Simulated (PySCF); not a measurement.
C3H8ClGe, doublet, at a GFN2-xTB geometry; HF/STO-3G (PySCF).

The PySCF input:
```python
from pyscf import gto, scf

mol = gto.M(
    atom='''
C    -0.683058    1.771764   -0.778812
Ge   -0.073933    0.028194   -0.258142
C     1.574757   -0.537788   -1.237480
C    -1.485424   -1.373487   -0.456514
Cl    0.426435    0.129532    1.806013
H    -0.720444    2.597804   -0.091916
H    -1.007504    1.985729   -1.780794
H     2.381282    0.166228   -1.058179
H     1.887664   -1.519139   -0.893913
H     1.383060   -0.584334   -2.304310
H    -1.096601   -2.335045   -0.135206
H    -2.350207   -1.128026    0.151938
H    -1.798429   -1.450397   -1.492470
''',
    basis='sto-3g',
    charge=0,
    spin=1,
    verbose=4,
)

mf = scf.UHF(mol)
mf.init_guess = 'mod_huckel'
mf.kernel()
```

What the program printed (banner, timings and long lists left out):

```
PySCF version 2.14.0

[INPUT] verbose = 4
[INPUT] num. atoms = 13
[INPUT] num. electrons = 75
[INPUT] charge = 0
[INPUT] spin (= nelec alpha-beta = 2S) = 1
[INPUT] symmetry False subgroup None
[INPUT] Mole.unit = angstrom
[INPUT] Symbol           X                Y                Z      unit          X                Y                Z       unit  Magmom
[...]
nuclear repulsion = 469.939215482769
number of shells = 30
number of NR pGTOs = 150
number of NR cGTOs = 50
basis = sto-3g
ecp = {}

******** <class 'pyscf.scf.uhf.UHF'> ********
method = UHF
initial guess = mod_huckel
damping factor = 0
level_shift factor = 0
DIIS = <class 'pyscf.scf.diis.CDIIS'>
diis_start_cycle = 1
diis_space = 8
diis_damp = 0
SCF conv_tol = 1e-09
SCF conv_tol_grad = None
SCF max_cycles = 50
direct_scf = True
direct_scf_tol = 1e-13
number electrons alpha = 38  beta = 37
Set gradient conv threshold to 3.16228e-05
Initial guess from on-the-fly Huckel, doi:10.1021/acs.jctc.8b01089,
employing the updated GWH rule from doi:10.1021/ja00480a005.
Spherically averaged atomic HF for {'Cl', 'H', 'Ge', 'C'}

******** <class 'pyscf.scf.atom_hf.AtomSphAverageRHF'> ********
method = AtomSphAverageRHF
initial guess = minao
damping factor = 0
level_shift factor = 0
DIIS = <class 'pyscf.scf.diis.CDIIS'>
diis_start_cycle = 1
diis_space = 8
diis_damp = 0
SCF conv_tol = 1e-09
SCF conv_tol_grad = None
SCF max_cycles = 50
direct_scf = True
direct_scf_tol = 1e-13
atom = C
Set gradient conv threshold to 3.16228e-05
Initial guess from minao.
init E= -36.7517431777338
cycle= 1 E= -36.7619269638614  delta_E= -0.0102  |g|=    0  |ddm|= 0.0245
cycle= 2 E= -36.7619269638615  delta_E= -2.13e-14  |g|=    0  |ddm|= 1.91e-15
Extra cycle  E= -36.7619269638615  delta_E=    0  |g|=    0  |ddm|=    0
Atomic HF for atom  C  converged. SCF energy = -36.7619269638615

******** <class 'pyscf.scf.atom_hf.AtomSphAverageRHF'> ********
method = AtomSphAverageRHF
initial guess = minao
damping factor = 0
level_shift factor = 0
DIIS = <class 'pyscf.scf.diis.CDIIS'>
diis_start_cycle = 1
diis_space = 8
diis_damp = 0
SCF conv_tol = 1e-09
SCF conv_tol_grad = None
SCF max_cycles = 50
direct_scf = True
direct_scf_tol = 1e-13
atom = Ge
Set gradient conv threshold to 3.16228e-05
Initial guess from minao.
init E= -2048.7348327415
cycle= 1 E= -2051.35339143815  delta_E= -2.62  |g|=    0  |ddm|= 0.268
cycle= 2 E= -2051.35789235266  delta_E= -0.0045  |g|=    0  |ddm|= 0.0624
cycle= 3 E= -2051.35790327923  delta_E= -1.09e-05  |g|=    0  |ddm|= 0.00321
cycle= 4 E= -2051.35790327923  delta_E= -1.82e-12  |g|=    0  |ddm|= 9.13e-07
Extra cycle  E= -2051.35790327923  delta_E= -4.55e-13  |g|=    0  |ddm|= 3.71e-08
Atomic HF for atom  Ge  converged. SCF energy = -2051.35790327923

******** <class 'pyscf.scf.atom_hf.AtomSphAverageRHF'> ********
method = AtomSphAverageRHF
initial guess = minao
damping factor = 0
level_shift factor = 0
DIIS = <class 'pyscf.scf.diis.CDIIS'>
diis_start_cycle = 1
diis_space = 8
diis_damp = 0
SCF conv_tol = 1e-09
SCF conv_tol_grad = None
SCF max_cycles = 50
direct_scf = True
direct_scf_tol = 1e-13
atom = Cl
Set gradient conv threshold to 3.16228e-05
Initial guess from minao.
init E= -453.935536967886
cycle= 1 E= -454.330516972554  delta_E= -0.395  |g|=    0  |ddm|= 0.0894
cycle= 2 E= -454.33052218714  delta_E= -5.21e-06  |g|=    0  |ddm|= 0.000733
cycle= 3 E= -454.330522187455  delta_E= -3.15e-10  |g|=    0  |ddm|= 5.74e-06
Extra cycle  E= -454.330522187455  delta_E= 1.71e-13  |g|=    0  |ddm|= 1.05e-10
Atomic HF for atom  Cl  converged. SCF energy = -454.330522187455

******** 1 electron system ********
Atomic HF for atom  H  converged. SCF energy = -0.466581849557275

init E= -2611.09641780283
cycle= 1 E= -2622.82654663947  delta_E= -11.7  |g|= 0.648  |ddm|= 10.3
cycle= 2 E= -2623.23928376527  delta_E= -0.413  |g|= 0.187  |ddm|= 1.43
cycle= 3 E= -2623.27188994861  delta_E= -0.0326  |g|= 0.0498  |ddm|= 0.359
cycle= 4 E= -2623.27512787333  delta_E= -0.00324  |g|= 0.0156  |ddm|= 0.12
cycle= 5 E= -2623.27550200249  delta_E= -0.000374  |g|= 0.00867  |ddm|= 0.0348
cycle= 6 E= -2623.27566311559  delta_E= -0.000161  |g|= 0.0036  |ddm|= 0.0292
cycle= 7 E= -2623.27569578496  delta_E= -3.27e-05  |g|= 0.00101  |ddm|= 0.0167
cycle= 8 E= -2623.27569809299  delta_E= -2.31e-06  |g|= 0.000452  |ddm|= 0.00377
cycle= 9 E= -2623.27569862216  delta_E= -5.29e-07  |g|= 0.000157  |ddm|= 0.00197
cycle= 10 E= -2623.27569868591  delta_E= -6.37e-08  |g|= 3.32e-05  |ddm|= 0.000792
cycle= 11 E= -2623.27569868808  delta_E= -2.17e-09  |g|= 1.06e-05  |ddm|= 0.000125
cycle= 12 E= -2623.2756986883  delta_E= -2.17e-10  |g|= 3.78e-06  |ddm|= 3.36e-05
Extra cycle  E= -2623.27569868831  delta_E= -1.09e-11  |g|= 2.25e-06  |ddm|= 6.59e-06
converged SCF energy = -2623.27569868831  <S^2> = 0.76721236  2S+1 = 2.0171389
```
